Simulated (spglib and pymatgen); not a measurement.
Simulated powder pattern, Cu Kα1, λ = 1.54056 Å (kinematic, ideal powder, no thermal factors, no anomalous dispersion; the 14 strongest lines at most, above 1 %, up to 2θ = 90°):

```json
[
 {"2θ (°)": "15.29", "I/Imax (%)": "35"},
 {"2θ (°)": "23.96", "I/Imax (%)": "42"},
 {"2θ (°)": "24.64", "I/Imax (%)": "100"},
 {"2θ (°)": "24.83", "I/Imax (%)": "28"},
 {"2θ (°)": "25.32", "I/Imax (%)": "24"},
 {"2θ (°)": "25.48", "I/Imax (%)": "50"},
 {"2θ (°)": "25.50", "I/Imax (%)": "28"},
 {"2θ (°)": "25.59", "I/Imax (%)": "42"},
 {"2θ (°)": "25.98", "I/Imax (%)": "23"},
 {"2θ (°)": "26.66", "I/Imax (%)": "27"},
 {"2θ (°)": "27.06", "I/Imax (%)": "34"},
 {"2θ (°)": "29.36", "I/Imax (%)": "44"},
 {"2θ (°)": "32.38", "I/Imax (%)": "26"},
 {"2θ (°)": "37.25", "I/Imax (%)": "24"}
]
```

**Question.** To which candidate does the pattern belong?
A. BaCr2AsO10, P-1 (No. 2), a = 7.6163 Å, b = 8.1589 Å, c = 8.2279 Å, α = 117.87°, β = 91.03°, γ = 100.91°
B. BaCdAs2O7, P-1 (No. 2), a = 5.9235 Å, b = 7.4707 Å, c = 7.9011 Å, α = 100.58°, β = 90.72°, γ = 97.35°
C. BaBAsO5, P3₁21 (No. 152), a = b = 7.4401 Å, c = 7.2015 Å, α = β = 90.00°, γ = 120.00°
D. BaCr2(P2O7)2, P-1 (No. 2), a = 6.2529 Å, b = 6.2825 Å, c = 7.9779 Å, α = 96.61°, β = 101.52°, γ = 105.90°

**Answer.** A, BaCr2AsO10, P-1 (No. 2), a = 7.6163 Å, b = 8.1589 Å, c = 8.2279 Å, α = 117.87°, β = 91.03°, γ = 100.91°

Other candidates: BaBAsO5, DFT-relaxed, Materials Project mp-9784; BaCr2(P2O7)2, DFT-relaxed, Materials Project mp-1192170; BaCdAs2O7, DFT-relaxed, Materials Project mp-1190335.

Structure: Materials Project mp-1193143, relaxed with DFT. (spglib and pymatgen; tolerance 0.01 Å.)
